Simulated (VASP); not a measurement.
# Ca2AsF: structure and properties in VASP, part 2 of 2

Wanted: the relaxed cell of Ca2AsF and its properties. The cell is invented: it takes the structure of a Materials Project entry for Ca2NF (space group 166 there), with some of its atoms replaced by other elements, volume scaled by an estimate. It may not be a known or stable phase.

VASP 6.6.1, plane waves and PAW; the level of theory is named at each step.

So far, gap on the k-mesh (eV): step 2 (rough relaxation of the start cell) 0.866; step 3 (relaxing cell and atoms (revPBE)) 0.925; step 4 (second relaxation) 0.925. The relaxed cell has a = 4.223, c = 18.517 Å (conventional setting).

### 7. Total and projected DOS (revPBE)

A density of states needs more k-points than a total energy; ISMEAR = -5 takes tetrahedra, and LORBIT projects the states on the PAW spheres. The mesh is finer than in the run before.

File INCAR:

```
SYSTEM = Ca2AsF
PREC = Accurate
ENCUT = 520
EDIFF = 1E-06
NELM = 100
ISMEAR = -5
SIGMA = 0.05
LREAL = .FALSE.
ALGO = Normal
GGA = RE
NBANDS = 30
LORBIT = 11
LWAVE = .FALSE.
LCHARG = .FALSE.
KPAR = 2
NEDOS = 2001
```

File POSCAR:

```
Ca2AsF
1.0
    2.1113442340      1.2189849389      6.1721939829
   -2.1113442340      1.2189849389      6.1721939829
    0.0000000000     -2.4379698778      6.1721939829
As Ca F
1 2 1
Direct
    0.0000000000      0.0000000000      0.0000000000
    0.2510598240      0.2510598240      0.2510598240
    0.7489401760      0.7489401760      0.7489401760
    0.5000000000      0.5000000000      0.5000000000
```

File KPOINTS:

```
Automatic mesh
0
Gamma
9 9 9
0 0 0
```

PAW data sets: As, Ca_sv and F (PBE family, release 64).

Started as:

```
> mpirun -np 2 vasp_std
```

Run time: 3.6 min. Hardware: 2 MPI ranks of Intel Xeon 6975P-C (Granite Rapids), shared host; peak memory 0.98 GiB.

This step gave:

```
irreducible k-points           : 85
Fermi energy                   : 2.705 eV
pressure                       : -0.006803 GPa
gap on the k-mesh              : 0.9254 eV
least direct gap on the k-mesh : 0.9254 eV
```

The density of states has structure finer than the step of the table below, so its rows give means over 0.5 eV, whole bins alone (the curve runs from -12.0 to 4.15 eV). Peaks (eV: height): total -5.17: 11.6, -4.92: 19.4, -4.75: 14.3, -1.06: 8.89; Ca d -1.06: 0.607, 2.13: 1.01, 2.81: 1.91, 3.40: 2.07; F p -5.17: 7.76, -4.92: 14.0, -4.75: 10.2; As p -1.81: 1.05, -1.06: 2.48, -0.38: 1.19; Ca p -8.78: 0.131, -1.81: 0.0881, -1.06: 0.202, 2.72: 0.103.

States under -12.0 eV and over 4.2 eV are left out. The density of states by energy, zero at the valence-band top; means over each step; values in states/eV/cell:

```
energy (eV)   total     Ca d      F p     As p     Ca p     Ca s     As s
      -10.0       0        0        0        0        0        0        0
       -9.5  0.0783   1.3e-4   1.4e-4   1.1e-5   9.8e-4  0.00122   0.0432
       -9.0    3.13   0.0289  0.00355   6.6e-4   0.0477   0.0217     1.82
       -8.5   0.792   0.0110   3.4e-4   5.0e-5   0.0132  0.00126    0.476
       -8.0       0        0        0        0        0        0        0
       -7.5       0        0        0        0        0        0        0
       -7.0       0        0        0        0        0        0        0
       -6.5       0        0        0        0        0        0        0
       -6.0       0        0        0        0        0        0        0
       -5.5   0.153   6.2e-4    0.101   4.6e-4   7.6e-4  0.00110   2.0e-4
       -5.0    10.7   0.0650     7.49   0.0143   0.0402   0.0249   0.0137
       -4.5    1.19  0.00666    0.848  0.00139  0.00516   8.8e-4  0.00152
       -4.0       0        0        0        0        0        0        0
       -3.5       0        0        0        0        0        0        0
       -3.0       0        0        0        0        0        0        0
       -2.5  1.6e-4        0        0   3.3e-5        0   6.6e-6        0
       -2.0    2.06   0.0726   0.0485    0.494   0.0414   0.0772  0.00575
       -1.5    2.18    0.104   0.0668    0.533   0.0330   0.0720   0.0101
       -1.0    4.16    0.293   0.0829     1.17   0.0923   0.0480  0.00816
       -0.5    2.69    0.296   0.0101    0.853   0.0514   0.0119  0.00379
        0.0   0.905    0.123  0.00465    0.303   0.0107   8.1e-4   3.2e-4
        0.5       0        0        0        0        0        0        0
        1.0  0.0378  0.00108   5.0e-4   9.0e-4  0.00148  0.00228  0.00156
        1.5   0.487   0.0724   0.0107   0.0103   0.0152   0.0173  0.00900
        2.0    2.63    0.746   0.0798   0.0365   0.0439   0.0452   0.0121
        2.5    2.42    0.818   0.0646   0.0349   0.0339   0.0317  0.00635
        3.0    4.02     1.57   0.0858   0.0809   0.0547   0.0352  0.00595
        3.5    3.09     1.48   0.0996   0.0779   0.0258   0.0204  0.00516
```

The gap on this mesh is 0.93 eV. In the top eV of the valence band the largest shares in the PAW spheres are As p 31 % and Ca d 11 %. The rest lies in smaller channels or between the spheres.

### 8. Vibrations at Γ (revPBE)

Zone-centre modes test whether the atoms sit at a minimum within this cell. IBRION = 8 takes the force constants from linear response, which needs tightly converged orbitals.

File INCAR:

```
SYSTEM = Ca2AsF
PREC = Accurate
ENCUT = 520
EDIFF = 1E-08
NELM = 100
ISMEAR = 0
SIGMA = 0.05
LREAL = .FALSE.
ALGO = Normal
GGA = RE
NBANDS = 22
LORBIT = 11
LWAVE = .FALSE.
LCHARG = .FALSE.
KPAR = 2
IBRION = 8
ISIF = 2
```

POSCAR is that of step 7.

File KPOINTS:

```
Automatic mesh
0
Gamma
6 6 6
0 0 0
```

Started as:

```
> mpirun -np 2 vasp_std
```

Wall time 28 min (2 MPI ranks); peak memory 1.7 GiB.

Energies printed during the response cycles are not total energies of the cell.

Numbers from this step:

```
bands                          : 22
irreducible k-points           : 32
pressure of the cell           : -0.01062 GPa
largest force of the cell      : 0.009099 eV/Å
Fermi energy                   : 2.972 eV
gap on the k-mesh              : 0.9248 eV
least direct gap on the k-mesh : 0.9248 eV
```

Transverse limit, no LO-TO splitting. The modes at Γ (shares of kinetic energy by element, %) (negative means imaginary):

| mode | frequency (cm⁻¹) | symmetry | As % | Ca % | F % |
| --- | --- | --- | --- | --- | --- |
| 1 | -105.4 | Eu | 1 | 13 | 86 |
| 2 | -105.4 | Eu | 1 | 13 | 86 |
| 3 | -0.7 | acoustic | 43 | 46 | 11 |
| 4 | 0.5 | acoustic | 43 | 46 | 11 |
| 5 | 0.5 | acoustic | 43 | 46 | 11 |
| 6 | 114.1 | A2u | 2 | 31 | 67 |
| 7 | 146.1 | Eg | 0 | 100 | 0 |
| 8 | 146.1 | Eg | 0 | 100 | 0 |
| 9 | 193.4 | Eu | 56 | 41 | 3 |
| 10 | 193.4 | Eu | 56 | 41 | 3 |
| 11 | 205.6 | A2u | 55 | 24 | 21 |
| 12 | 232.2 | A1g | 0 | 100 | 0 |

Displacements in mode 1 (-105.4 cm⁻¹), the largest set to 1:
```
As1 -0.05  0.00  0.00
Ca2 -0.19  0.00  0.00
Ca3 -0.19  0.00  0.00
F4   1.00  0.00  0.00
```

Displacements in mode 12 (232.2 cm⁻¹), the largest set to 1:
```
As1  0.00  0.00  0.00
Ca2  0.00  0.00  1.00
Ca3  0.00  0.00 -1.00
F4   0.00  0.00  0.00
```

The three acoustic modes lie within 0.7 cm⁻¹ of zero, but 2 optical modes are imaginary, so the cell is a saddle point and not a minimum. By the characters of their eigenvectors the optical modes sort into (cm⁻¹) Raman active: Eg 146, A1g 232; infrared active: Eu 105i, A2u 114, Eu 193, A2u 206. With a centre of inversion no mode is active in both.

### 9. Core levels (revPBE)

Core levels shift with the potential at each site, so they tell like atoms on unlike sites apart.

INCAR, as its differences from that of step 8:

```diff
@@ -3,3 +3,3 @@
 ENCUT = 520
-EDIFF = 1E-08
+EDIFF = 1E-06
 NELM = 100
@@ -15,3 +15,2 @@
 KPAR = 2
-IBRION = 8
-ISIF = 2
+ICORELEVEL = 1
```

POSCAR is that of step 8.

KPOINTS is that of step 8.

Started as:

```
> mpirun -np 2 vasp_std
```

The job ended after 72 s (2 MPI ranks; peak memory 0.75 GiB).

These are scalar-relativistic Kohn-Sham levels of the ground state, with no core hole, so they are not binding energies.

This step gave:

- SCF cycles: 15
- Fermi energy: 2.974 eV
- pressure: -0.007923 GPa
- gap on the k-mesh: 0.9247 eV
- least direct gap on the k-mesh: 0.9247 eV

Kohn-Sham core levels. Core levels, by row:

```
atom  shell  level below the valence-band top (eV)
 As1     1s                                  11710
 As1     2s                                   1479
 As1     2p                                   1296
 As1     3s                                  182.8
 As1     3p                                  126.2
 As1     3d                                  33.26
 Ca2     1s                                   3943
 Ca2     2s                                  407.7
 Ca2     2p                                  328.1
 Ca3     1s                                   3943
 Ca3     2s                                  407.7
 Ca3     2p                                  328.1
  F4     1s                                  655.3
```

Atoms of one element give levels within 0.1 eV of each other.

### 10. Band structure (TB-mBJ)

This step: TB-mBJ; plane waves and PAW (As, Ca_sv, F); invented cell (VASP 6.6.1).

The mesh alone shows little of the dispersion and can miss band extrema, so KPOINTS_OPT adds a path through the symmetry points after the self-consistent cycle. TB-mBJ is a local potential fitted to gaps: it costs far less than a hybrid but gives no energy.

File INCAR:

```
SYSTEM = Ca2AsF
PREC = Accurate
ENCUT = 520
EDIFF = 1E-06
NELM = 150
ISMEAR = 0
SIGMA = 0.05
LREAL = .FALSE.
ALGO = Normal
METAGGA = MBJ
LASPH = .TRUE.
NBANDS = 30
LORBIT = 11
LWAVE = .FALSE.
LCHARG = .FALSE.
KPAR = 2
```

POSCAR is that of step 9.

KPOINTS is that of step 9.

File KPOINTS_OPT:

```
Line mode
16
Line-mode
Reciprocal
  0.00000000   0.00000000   0.00000000 GAMMA
  0.50000000   0.00000000   0.00000000 L

  0.50000000   0.00000000   0.00000000 L
  0.50000000   0.19266984  -0.19266984 B1

  0.80733016   0.50000000   0.19266984 B
  0.50000000   0.50000000   0.50000000 Z

  0.50000000   0.50000000   0.50000000 Z
  0.00000000   0.00000000   0.00000000 GAMMA

  0.00000000   0.00000000   0.00000000 GAMMA
  0.34633492   0.00000000  -0.34633492 X

  0.65366508   0.34633492   0.00000000 Q
  0.50000000   0.50000000   0.00000000 F

  0.50000000   0.50000000   0.00000000 F
  0.65366508   0.65366508   0.19266984 P1

  0.65366508   0.65366508   0.19266984 P1
  0.50000000   0.50000000   0.50000000 Z

  0.50000000   0.00000000   0.00000000 L
  0.80733016   0.34633492   0.34633492 P
```

Started as:

```
> mpirun -np 2 vasp_std
```

Run time: 12 min. Hardware: 2 MPI ranks; peak memory 0.96 GiB.

This functional is a potential without an energy, so its energies, forces and stress mean nothing and are not read.

Numbers from this step:

- SCF cycles: 87
- bands: 30
- Fermi energy: 3.256 eV
- least gap on mesh and path: 2.385 eV
- least direct gap on mesh and path: 2.710 eV
- conduction bottom at k: 0.5, 0.5, 0

Electronic bands along the path, in eV, zero at the valence-band top; v1 is the highest filled band, c1 the lowest empty one:

| point | v4 | v3 | v2 | v1 | c1 | c2 | c3 | c4 |
| --- | --- | --- | --- | --- | --- | --- | --- | --- |
| Γ | -5.02 | -1.30 | 0.00 | 0.00 | 2.71 | 3.56 | 3.56 | 4.03 |
| 0.47 of the way | -4.95 | -1.18 | -0.97 | -0.16 | 3.09 | 3.31 | 4.11 | 4.20 |
| L | -4.89 | -1.84 | -0.96 | -0.34 | 2.85 | 3.94 | 4.15 | 4.70 |
| 0.53 of the way | -4.89 | -1.62 | -0.91 | -0.85 | 3.36 | 3.90 | 4.00 | 4.41 |
| B1 | -4.89 | -1.40 | -1.17 | -0.86 | 3.30 | 3.74 | 4.38 | 4.56 |
| jump to B | -4.89 | -1.40 | -1.17 | -0.86 | 3.30 | 3.74 | 4.38 | 4.56 |
| 0.53 of the way | -4.90 | -1.30 | -0.92 | -0.28 | 3.22 | 3.28 | 3.66 | 4.38 |
| Z | -4.87 | -1.77 | -0.04 | -0.04 | 3.42 | 3.78 | 3.95 | 3.95 |
| 0.53 of the way | -4.95 | -1.52 | -0.02 | -0.02 | 3.06 | 3.70 | 3.70 | 3.87 |
| Γ | -5.02 | -1.30 | 0.00 | 0.00 | 2.71 | 3.56 | 3.56 | 4.03 |
| 0.53 of the way | -4.92 | -1.31 | -1.07 | -0.44 | 3.26 | 3.52 | 3.97 | 4.40 |
| X | -4.89 | -1.35 | -1.24 | -0.86 | 3.32 | 3.93 | 4.15 | 4.64 |
| jump to Q | -4.89 | -1.35 | -1.24 | -0.86 | 3.32 | 3.93 | 4.15 | 4.64 |
| 0.47 of the way | -4.90 | -1.64 | -0.86 | -0.71 | 2.77 | 3.92 | 4.35 | 4.75 |
| F | -4.91 | -1.76 | -0.87 | -0.33 | 2.39 | 3.97 | 4.51 | 4.68 |
| 0.53 of the way | -4.91 | -1.76 | -0.88 | -0.33 | 2.41 | 3.96 | 4.46 | 4.68 |
| P1 | -4.91 | -1.75 | -0.90 | -0.33 | 2.47 | 3.94 | 4.34 | 4.67 |
| 0.47 of the way | -4.90 | -1.31 | -0.96 | -0.18 | 2.89 | 3.63 | 3.72 | 4.29 |
| Z | -4.87 | -1.77 | -0.04 | -0.04 | 3.42 | 3.78 | 3.95 | 3.95 |
| jump to L | -4.89 | -1.84 | -0.96 | -0.34 | 2.85 | 3.94 | 4.15 | 4.70 |
| 0.47 of the way | -4.90 | -1.81 | -0.94 | -0.33 | 2.72 | 3.97 | 4.19 | 4.69 |
| P | -4.91 | -1.75 | -0.90 | -0.33 | 2.47 | 3.94 | 4.34 | 4.67 |

Of the projections kept (As, Ca, F), the largest for each band there; the rest of the weight can lie on other orbitals:

| point | v4 | v3 | v2 | v1 | c1 | c2 | c3 | c4 |
| --- | --- | --- | --- | --- | --- | --- | --- | --- |
| Γ | F 0.98 | As 0.64 | As 0.68 | As 0.68 | Ca 0.55 | Ca 0.97 | Ca 0.97 | Ca 0.95 |
| L | F 0.99 | As 0.76 | As 0.75 | As 0.71 | Ca 0.89 | Ca 0.96 | Ca 0.86 | Ca 0.95 |
| B1 | F 0.99 | As 0.72 | As 0.73 | As 0.74 | Ca 0.92 | Ca 0.93 | Ca 0.93 | Ca 0.94 |
| B | F 0.99 | As 0.72 | As 0.73 | As 0.74 | Ca 0.92 | Ca 0.93 | Ca 0.93 | Ca 0.94 |
| Z | F 0.98 | As 0.74 | As 0.69 | As 0.69 | Ca 0.93 | Ca 0.92 | Ca 0.96 | Ca 0.96 |
| Γ | F 0.98 | As 0.64 | As 0.68 | As 0.68 | Ca 0.55 | Ca 0.97 | Ca 0.97 | Ca 0.95 |

The gap moves by +1.46 eV against revPBE.

### 11. What came out

- relaxed volume: 23.83 Å³/atom
- relaxed conventional cell a, b, c: 4.223, 4.223, 18.517 Å; angles 90.0, 90.0, 120.0°
- space group after relaxing, within 0.02 Å: R-3m (No. 166)
- band gap: 0.925 eV, direct
- gap among the points of the DOS mesh alone, an upper bound: 0.925 eV
- highest zone-centre mode: 232 cm⁻¹
- imaginary zone-centre modes: 2, down to 105i cm⁻¹
- shallowest level of the frozen cores: As1 3d, 33.3 eV deep
- band gap (TB-mBJ): 2.39 eV, indirect (least direct gap of that run 2.71 eV)

With revPBE, Ca2AsF relaxes to 23.83 Å³/atom in space group R-3m (held by the symmetry of the run) and has a direct gap of 0.925 eV. Bands along the symmetry lines (revPBE): On this path the gap is direct, 0.92 eV, with the valence top at Γ and the conduction bottom at Γ. Vibrations at Γ (revPBE): The highest mode in this list at Γ, 232.2 cm⁻¹, is mostly motion of Ca (100 % of the kinetic energy). 2 modes are imaginary, down to 105.4i cm⁻¹: the energy falls along them. Band structure (TB-mBJ): On this path the gap is indirect, 2.39 eV, with the valence top at Γ and the conduction bottom at F. The least direct gap is 2.71 eV. The other levels ran on the cell relaxed with revPBE, and without spin-orbit coupling unless named. Semilocal functionals usually underestimate gaps. Spin-orbit coupling is left out; it would split some degenerate bands. Imaginary modes at Γ mean that the cell would distort to a lower symmetry. No search among competing phases was made. All values are for a static lattice at zero temperature.

[Lines on the potential files, build, host, timing and source positions are cut from VASP's logs without a mark.]

[Logs are printed without paths, hosts, clocks, repeated set-up lines and the standing remarks that a program may print on its own settings, such as how far it seeks lower states.]

[Hosts, paths, dates, database ids (printed as entryN), source tags and the programs' standing remarks are cut or masked in the printed files.]

[A measured line is paired with the nearest computed mode of its activity, which favours agreement.]

[In band tables of VASP the shares of atoms and orbitals are scaled to a sum of 1 inside the atoms' spheres.]
